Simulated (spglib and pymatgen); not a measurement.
Eu$_{4}$Sb$_{2}$O structure problem

Eu$_{4}$Sb$_{2}$O: tetragonal, a = 4.8838 Å, b = 4.8838 Å, c = 16.9641 Å, α = 90.00°, β = 90.00°, γ = 90.00°.

Question: Compute d for (-1 -2 3) and (1 -2 2) and their interplanar angle.

Answer: d(-1 -2 3) = 2.037 Å, d(1 -2 2) = 2.115 Å, angle between normals 50.8°; both lie in the zone [254].

Question: Compute d for (120) and (-1 2 1) and their interplanar angle.

Answer: d(120) = 2.184 Å, d(-1 2 1) = 2.166 Å, angle between normals 53.5°; both lie in the zone [2 -1 4].

Question: Compute d for (331) and (023) and their interplanar angle.

Answer: d(331) = 1.148 Å, d(023) = 2.242 Å, angle between normals 47.6°; both lie in the zone [7 -9 6].

Coordinates from mp-1078192 of the Materials Project (computed, not measured). By spglib and pymatgen, symprec 0.01 Å.
